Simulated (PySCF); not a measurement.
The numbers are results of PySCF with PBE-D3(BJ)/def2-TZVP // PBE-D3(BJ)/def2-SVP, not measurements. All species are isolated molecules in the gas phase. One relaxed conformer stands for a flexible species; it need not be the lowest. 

Reference species: [Nb(OH)4(NH2)] (neutral, multiplicity 1).

The coordination number is 5, the mean distance from the central atom to its bonded neighbours comes out as 1.944 Å and the HOMO–LUMO gap comes out as 3.59 eV.

After one change: the coordination number stays essentially unchanged; the mean distance from the central atom to its bonded neighbours drops by 0.015 Å; the HOMO–LUMO gap rises by 0.82 eV.

**Question.** Name the change that produced these shifts. The new species is one of these.
(A) [Nb(OH)(NH2)4]
(B) [Nb(OH)2(NH2)3]
(C) [Nb(OH)5]
(D) [Nb(OH)3(NH2)2]

**Answer.** C, [Nb(OH)5]
